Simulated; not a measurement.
CCl$_{2}$F$_{2}$, triplet, at the geometry of the source list (a higher spin typed on purpose: for a closed-shell molecule this is an excited state); MP2/def2-SVPD.

The program was given this input:
Input for the program:
```yaml
crystal:
  periodic: [false, false, false]
  atoms:
    - {symbol: F, position_ang: [-0.06370000, -0.92590000, -1.02210000]}
    - {symbol: C, position_ang: [-0.00730000, -0.08000000, 0.00410000]}
    - {symbol: F, position_ang: [-0.09460000, -0.81350000, 1.11140000]}
    - {symbol: Cl, position_ang: [-1.37300000, 1.04080000, -0.07470000]}
    - {symbol: Cl, position_ang: [1.53870000, 0.77860000, -0.01870000]}
basis:
  gaussian:
    orbitals: def2-SVPD
magnetization: {spin_polarized: true, initial_magnetization: 2}
correlation: {method: mp2}
```

### Question
What does the program print? Leave out banner, timings and long lists.

### Answer

```
Functional definition: HF
1134 factors; integrals over basis functions are off by at most 9.9e-4 eV
mean field evaluation 1: about -31425.6253 eV, gradient 2.7e1 eV
mean field evaluation 2: about -31425.7660 eV, gradient 2.7e1 eV
mean field evaluation 4: about -31429.1695 eV, gradient 3.1e0 eV
mean field evaluation 8: about -31429.3637 eV, gradient 2.3e-1 eV
mean field evaluation 16: about -31429.3657 eV, gradient 2.7e-2 eV
mean field evaluation 32: about -31428.4851 eV, gradient 9.6e0 eV
mean field evaluation 64: about -31429.9711 eV, gradient 1.3e-1 eV
mean field evaluation 96: about -31429.9776 eV, gradient 5.3e-2 eV
mean field evaluation 128: about -31429.0066 eV, gradient 3.1e0 eV
mean field evaluation 160: about -31429.9778 eV, gradient 2.1e-1 eV
mean field -31429.97916953 eV, -1155.0304304754 hartree, gradient 6.8e-6 eV, S^2 2.017405; 9 other end points of the search recorded, 0 dependent functions left out
13 core orbitals not correlated
reference -31429.97916953 eV, -1155.0304304754 hartree; 17, 15 occupied and 90, 92 virtual orbitals, 1134 factors
second order -21.58750193 eV of doubles, -0.00000000 eV of singles
Total energy: -31451.56667146 eV, -1155.8237565387 hartree
```
